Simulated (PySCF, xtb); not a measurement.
Homolysis of single bonds, series Si Br-H. Gas-phase values, no solvent. Strings in code marks are SMILES.

Quantity: homolytic bond dissociation enthalpy at 298 K (no spin–orbit term), in kJ/mol. Thermal and zero-point terms are GFN2-xTB rigid-rotor harmonic values (xtb).

Level 1: PBE-D3(BJ)/def2-TZVP // B3LYP-D3(BJ)/def2-TZVP (PySCF)
Level 2: B3LYP/3-21G // B3LYP-D3(BJ)/def2-TZVP (PySCF)
Level 3: B3LYP/6-311+G** (LANL2DZ on Br) // B3LYP-D3(BJ)/def2-TZVP (PySCF)
Level 4: PBE/6-31G* // B3LYP-D3(BJ)/def2-TZVP (PySCF)

```
species                                                             level 1  level 2  level 3  level 4
------------------------------------------------------------------  -------  -------  -------  -------
Br–Si bond of `Br[SiH2]Br`, giving `[Br]` and `[SiH2]Br`              393.7    302.5    326.3    380.6
Br–Si bond of `Br[SiH](Br)Br`, giving `Br[SiH]Br` and `[Br]`          384.2    290.5    311.0    369.0
Br–Si bond of `Br[Si](Br)(Br)Br`, giving `Br[Si](Br)Br` and `[Br]`    370.1    276.1    289.9    352.8
```
